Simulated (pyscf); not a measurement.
`[F][B]([F])[F]` + `[CH3][Zn][CH3]` -> `[CH3][B]([F])[F]` + `[CH3][Zn][F]`, a four-centre exchange (singlet surface; B–F, C–Zn broken, B–C, F–Zn formed). PySCF, gas phase, ωB97X-D3(BJ)/def2-SVP geometries. Energies in kcal/mol from the separated reactants.

Small-basis levels: PySCF, no dispersion term, spherical d functions. AM1 to PM7: differences of heats of formation from MOPAC, which are fitted to 298 K values and so differ in kind from electronic energies by zero-point and thermal terms. GFN2-xTB: tblite. Cost: rough CPU time at the saddle relative to B3LYP/6-31G*+LANL2DZ, from one job on a shared machine.

| level | barrier | reaction energy | cost |
|---|---|---|---|
| HF/6-31G*+LANL2DZ | 33.8 | +3.6 | 0.1 |
| SVWN5/6-31G*+LANL2DZ | 8.8 | +5.2 | 1 |
| BP86/6-31G*+LANL2DZ | 20.9 | +2.2 | 2 |
| B3LYP/6-311+G**+LANL2DZ | 17.4 | -4.0 | 2 |
| PBE/def2-SVP | 18.4 | +9.4 | 1 |
| B3LYP/def2-SVP | 23.4 | +9.3 | 0.8 |
| GFN2-xTB | 3.6 | -19.1 | – |
| PM3 | 38.6 | +48.5 | – |
| PM7 | 16.9 | +20.3 | – |
| ωB97M-D3(BJ)/def2-TZVP | 21.9 | +4.8 | – |

Against the last row the barrier runs from -18.3 (GFN2-xTB) to +16.7 kcal/mol (PM3). At PM3, PM7 this geometry lies under one side, so the entry may be no barrier of that level: it is a single point on another level's saddle. ωB97M-D3(BJ)/def2-TZVP has limits of its own. On the product side the descent ends in an adduct with a B–F contact, 6.5 kcal/mol under the separated species and 23.7 kcal/mol under the saddle at ωB97X-D3(BJ)/def2-TZVP. What is counted as broken (B–F) persists as a longer contact in the product adduct; parting that adduct is a step of its own. This is the saddle that the search found; another between the same sides may lie lower. In the def2 sets elements up to Kr have no core potential.
